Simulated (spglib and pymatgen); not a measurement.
```
CELL_PARAMETERS angstrom
     -3.69109     7.84318     2.37758
      3.69109    -7.84318     2.37758
      3.69109     7.84318    -2.37758
ATOMIC_POSITIONS crystal
  Ti 0.64183 0.61549 0.25732
  Ti 0.35817 0.38451 0.74268
  Ti 0.85817 0.11549 0.97366
  Ti 0.14183 0.88451 0.02634
  Cr 0.94206 0.25000 0.69206
  Cr 0.05794 0.75000 0.30794
  Cr 0.55794 0.25000 0.30794
  Cr 0.44206 0.75000 0.69206
  Cr 0.93604 0.74865 0.68469
  Cr 0.06396 0.25135 0.31531
  Cr 0.56396 0.24865 0.81261
  Cr 0.43604 0.75135 0.18739
  Si 0.78739 0.79205 0.57944
  Si 0.21261 0.20795 0.42056
  Si 0.71261 0.29205 0.00466
  Si 0.28739 0.70795 0.99534
  Si 0.25000 0.25000 0.00000
  Si 0.75000 0.75000 0.00000
  Si 0.56418 0.91857 0.48275
  Si 0.43582 0.08143 0.51725
  Si 0.93582 0.41857 0.35439
  Si 0.06418 0.58143 0.64561
```

### Question
Give the reciprocal lattice vectors (with 2π) and the volume of the Brillouin zone.

### Answer
rows in 1/Å:
```
0.0000  0.4006  1.3213
0.8511  0.0000  1.3213
0.8511  0.4006  0.0000
```

Zone volume 0.9009 Å⁻³.

### Question
How many irreducible k-points remain of a Γ-centred 6×6×6 mesh, with time reversal?

### Answer
46 of 216.

Structure: Materials Project mp-1208248, relaxed with DFT. Analysis: spglib and pymatgen, 0.01 Å.
